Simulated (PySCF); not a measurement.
Gas-phase reaction: 3 GeHCl + 3 GeH₄ ⇌ GeCl₃ + 5 GeH₃

Computed with PySCF and rigid-rotor harmonic-oscillator thermochemistry at 1 bar. † marks an energy on the PBE0/def2-TZVP geometry and frequencies; other levels use their own. CCSD(T) freezes the core. 6-31G* has spherical d functions here. Open shells (unrestricted): GeCl₃ (multiplicity 2), GeH₃ (multiplicity 2); the rest are closed-shell singlets. B3LYP is the form with VWN-RPA correlation. Ge: all electrons, no relativistic terms. GeHCl, GeCl₃, GeH₃: computed as isolated molecules; such fragments, hydroxides, amides, oligomers or adducts are transient or little studied in the gas. CCSD(T) isn't extrapolated to the basis-set limit. The harmonic model lacks anharmonicity and excited electronic states, which grow with temperature; levels with a mode under 35 cm⁻¹ are left out.

ΔH° and ΔS° at 298 K: B3LYP/def2-TZVP† 472 kJ, 40 J/K; BLYP/def2-TZVP† 490 kJ, 40 J/K; CCSD(T)/def2-SVP† 417 kJ, 40 J/K; HF/6-31G* 283 kJ, 35 J/K; HF/def2-TZVP† 270 kJ, 40 J/K.

Problem. With the heat capacities included, give log10 K (1 bar) at 500, 800, 1000, 1400, 2000 K from B3LYP/def2-TZVP†, BLYP/def2-TZVP†, CCSD(T)/def2-SVP†, HF/6-31G*, HF/def2-TZVP†.

Solution. 
```tsv
T (K)	B3LYP/def2-TZVP†	BLYP/def2-TZVP†	CCSD(T)/def2-SVP†	HF/6-31G*	HF/def2-TZVP†
500	-47.1	-49.0	-41.4	-27.7	-26.0
800	-28.4	-29.7	-24.9	-16.4	-15.3
1000	-22.2	-23.2	-19.4	-12.6	-11.7
1400	-15.1	-15.8	-13.0	-8.3	-7.6
2000	-9.7	-10.2	-8.3	-5.0	-4.5
```
